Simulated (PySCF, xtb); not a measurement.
Ga(H)2(F)(HOMe) (CH6FGaO), SMILES CO.[F][GaH2] (of its parts, which are bonded in the computed structure), neutral, multiplicity 1.

Harmonic wavenumbers (cm⁻¹) from GFN2-xTB run with xtb at its own minimum, in rising order: 25, 38, 101, 158, 230, 346, 404, 431, 460, 516, 658, 1014, 1037, 1126, 1266, 1402, 1452, 1462, 1765, 1784, 2980, 2986, 3030, 3452.

**Question.** What does PBE-D3(BJ)/def2-SVP run with PySCF give at its own minimum? (Estimate from the structure and the level; the computed values follow.)

**Answer.** 79, 151, 163, 201, 298, 419, 512, 581, 618, 669, 721, 1005, 1050, 1134, 1305, 1401, 1409, 1440, 1910, 1929, 2978, 3085, 3104, 3684. Paired by order, the mean absolute difference is 78 cm⁻¹ and the zero-point energies are 40.2 and 42.7 kcal/mol.
